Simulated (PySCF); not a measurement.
Gas-phase reaction: (CH3)2Si + 4 C5H8 (cyclic) ⇌ ethylsilane + 5 C4H6 (butadiene)

Computed with PySCF and rigid-rotor harmonic-oscillator thermochemistry at 1 bar. † marks an energy on the PBE0/def2-TZVP geometry and frequencies; other levels use their own. MP2 and CCSD(T) freeze the core. All species are closed-shell singlets. B3LYP is the form with VWN-RPA correlation. (CH3)2Si: computed as isolated molecules; such fragments, hydroxides, amides, oligomers or adducts are transient or little studied in the gas. MP2 isn't extrapolated to the basis-set limit. CCSD(T) isn't extrapolated to the basis-set limit.

| level | ΔH°(298 K), kJ |
|---|---|
| B3LYP/def2-TZVP† | 128 |
| CCSD(T)/def2-SVP† | 252 |
| M06-2X/def2-TZVP† | 249 |
| MP2/def2-SVP† | ___ |
| MP2/def2-TZVPP† | ___ |
| PBE/def2-SVP | ___ |
| ωB97M-V/def2-TZVP† | 275 |
| ωB97X-V/def2-TZVP† | ___ |

Q: What belongs in the gaps?

A: 
- MP2/def2-SVP†, ΔH°(298 K), kJ: 307
- MP2/def2-TZVPP†, ΔH°(298 K), kJ: 286
- PBE/def2-SVP, ΔH°(298 K), kJ: 267
- ωB97X-V/def2-TZVP†, ΔH°(298 K), kJ: 306
